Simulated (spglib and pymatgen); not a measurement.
**BaI2 structure problem**

Space group Pnma (No. 62); a = 8.9963 Å, b = 5.3724 Å, c = 10.8261 Å, α = β = γ = 90.00°

```tsv
atom	site	symmetry	x	y	z
Ba	4c	.m.	0.2470	0.2500	0.8841
I	4c	.m.	0.0238	0.2500	0.1658
I	4c	.m.	0.1426	0.2500	0.5728
```

Problem. List the spots of the zero-order Laue zone for the beam along [001].

Solution. one of each Friedel pair, out to 0.74 1/Å (kinematic intensities, thin crystal, no double diffraction; above 0.5 % of the strongest):

| hkl | g (1/Å) | d (Å) | I (%) |
|---|---|---|---|
| 200 | 0.222 | 4.498 | 4.3 |
| 210 | 0.290 | 3.449 | 25 |
| 2 -1 0 | 0.290 | 3.449 | 25 |
| 020 | 0.372 | 2.686 | 100 |
| 220 | 0.434 | 2.306 | 0.9 |
| 2 -2 0 | 0.434 | 2.306 | 0.9 |
| 400 | 0.445 | 2.249 | 7.7 |
| 420 | 0.580 | 1.724 | 4.6 |
| 4 -2 0 | 0.580 | 1.724 | 4.6 |
| 230 | 0.601 | 1.664 | 7.5 |
| 2 -3 0 | 0.601 | 1.664 | 7.5 |
| 040 | 0.745 | 1.343 | 25 |

The structure is the DFT-relaxed one (GGA, GGA+U or r2SCAN) of Materials Project entry mp-23260. (spglib and pymatgen; tolerance 0.01 Å.)
